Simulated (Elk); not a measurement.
A self-consistent single point of CuCl (R3m, 2 atoms in the cell) with Elk.

Computed with Elk 10.2.4 with PBEsol, all-electron FP-LAPW, Elk's shipped species files, APW+lo basis with extra local orbitals.

The change in words: lattice scaled by 0.98; ngridk: 4 4 4 → 8 8 8. Reference geometry:
```yaml
crystal:
  lattice:
    - [0.00000, 2.71312, 2.71312]
    - [2.71312, 0.00000, 2.71312]
    - [2.71312, 2.71312, 0.00000]
  atoms:
    - { symbol: Cu, position: [0.00532, 0.00532, 0.00532] }
    - { symbol: Cl, position: [0.25000, 0.25000, 0.25000] }
```

Reference input (self-consistent single point, DFT, PBEsol, all-electron FP-LAPW, Elk's shipped species files, APW+lo basis with extra local orbitals): xctype = 22; rgkmax = 8; stype = 3; swidth = 0.000734986 Ha; ngridk = 4 4 4; gmaxvr = 16 1/bohr; nxlo = 2; lorbcnd = true; rmtscf = 0.88; lmaxi = 2. This run's input differs from it in these lines:

```diff
@@ -34,5 +34,5 @@
 avec
-    0.0000000000    2.7131150000    2.7131150000
-    2.7131150000    0.0000000000    2.7131150000
-    2.7131150000    2.7131150000    0.0000000000
+    0.0000000000    2.6588530000    2.6588530000
+    2.6588530000    0.0000000000    2.6588530000
+    2.6588530000    2.6588530000    0.0000000000
 
@@ -48,3 +48,3 @@
 ngridk
-  4 4 4
+  8 8 8
```

Log, with long lists cut:

```
│ Self-consistent loop started │
│ Loop number : 1 │
 total energy                :     -2110.69380665
│ Loop number : 2 │
 total energy                :     -2111.12625761
RMS change in Kohn-Sham potential (target) :   0.3207554757     (  0.1000000000E-05)
Absolute change in total energy (target)   :   0.4324509589     (  0.1000000000E-03)
│ Loop number : 3 │
 total energy                :     -2110.96057528
RMS change in Kohn-Sham potential (target) :   0.3198209932     (  0.1000000000E-05)
Absolute change in total energy (target)   :   0.5756958959E-01 (  0.1000000000E-03)
│ Loop number : 4 │
   [... lines left out ...]
Absolute change in total energy (target)   :   0.1515618530E-02 (  0.1000000000E-03)
│ Loop number : 13 │
 total energy                :     -2114.59911814
RMS change in Kohn-Sham potential (target) :   0.1878882511E-05 (  0.1000000000E-05)
Absolute change in total energy (target)   :   0.4161144284E-03 (  0.1000000000E-03)
│ Loop number : 14 │
 total energy                :     -2114.59905145
RMS change in Kohn-Sham potential (target) :   0.3608607323E-06 (  0.1000000000E-05)
Absolute change in total energy (target)   :   0.3734135453E-04 (  0.1000000000E-03)
Convergence targets achieved

│ Loop number : 15 │

Energies :
 Fermi                       :     0.176414376669
 total energy                :     -2114.59905511

Density of states at Fermi energy :   0.3940317140E-04
 (states/Hartree/unit cell)

Estimated indirect band gap :   0.1848347216E-01
 from k-point      1 to k-point      1
Estimated direct band gap   :   0.1848347216E-01
 at k-point      1

Charges :
 core                        :    22.00000000
 valence                     :    24.00000000
 interstitial                :    3.531155545
 muffin-tins (core leakage)
  species :    1 (Cu)
   atom    1                 :    27.63033446     (  0.8387177010E-03)
  species :    2 (Cl)
   atom    1                 :    14.83851000     (  0.1097824759E-03)
 total in muffin-tins        :    42.46884445
 total calculated charge     :    45.99162791
 total charge                :    46.00000000
 error                       :   0.8372087689E-02

│ Self-consistent loop stopped │
```

The run converged in 15 iterations. The count includes the last loop, which Elk runs after its targets are met. Against the reference run the free energy falls by 21.7 meV/atom and the gap on the mesh goes from 0.395 to 0.503 eV.

The starting cell has typed, rounded lattice constants, without a prior relaxation at this level. Its lattice was rescaled by up to half a per cent. One atom was moved a little off its site on purpose. For this run, on top of that: lattice scaled by 0.98. Values depend on the basis (sphere radii, cutoffs, local orbitals), which need not be converged.

Cost on one core of a shared machine: roughly 3 min.
